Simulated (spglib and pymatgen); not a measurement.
```cif
data_Ge3Li3Tb3
_chemical_formula_sum 'Li3 Tb3 Ge3'
_space_group_name_H-M_alt 'P-62m'
_space_group_IT_number 189
_space_group_name_Hall 'P -6 -2'
_cell_length_a 7.07483
_cell_length_b 7.07483
_cell_length_c 4.24219
_cell_angle_alpha 90.000
_cell_angle_beta 90.000
_cell_angle_gamma 120.000
loop_
_atom_site_label
_atom_site_type_symbol
_atom_site_symmetry_multiplicity
_atom_site_Wyckoff_symbol
_atom_site_fract_x
_atom_site_fract_y
_atom_site_fract_z
_atom_site_occupancy
Li1 Li 3 g 0.76727 0.76727 0.50000 1
Tb1 Tb 3 f 0.00000 0.57793 0.00000 1
Ge1 Ge 1 a 0.00000 0.00000 0.00000 1
Ge2 Ge 2 d 0.33333 0.66667 0.50000 1
```

**Question.** Describe the stacking of atomic layers parallel to (101) and the surface mesh of an ideal cut.

**Answer.** Surface mesh 7.075 Å × 8.249 Å, angle 115.4°, area 52.72 Å². The stacking repeats (up to a lateral shift) every 3.488 Å. Layers (atoms within 0.1 Å grouped), per mesh:

```json
[
 {"layer": "1", "height (Å)": "0.00", "atoms": "Ge", "gap to next (Å)": "0.35"},
 {"layer": "2", "height (Å)": "0.35", "atoms": "Li", "gap to next (Å)": "0.54"},
 {"layer": "3", "height (Å)": "0.89", "atoms": "Tb", "gap to next (Å)": "0.27"},
 {"layer": "4", "height (Å)": "1.16", "atoms": "Li", "gap to next (Å)": "0.27"},
 {"layer": "5", "height (Å)": "1.43", "atoms": "Tb", "gap to next (Å)": "0.54"},
 {"layer": "6", "height (Å)": "1.97", "atoms": "Li", "gap to next (Å)": "0.35"},
 {"layer": "7", "height (Å)": "2.33", "atoms": "Ge", "gap to next (Å)": "0.58"},
 {"layer": "8", "height (Å)": "2.91", "atoms": "Tb Ge", "gap to next (Å)": "0.58"}
]
```

Structure: Materials Project mp-1078961, relaxed with DFT. Worked out with spglib and pymatgen to 0.01 Å.
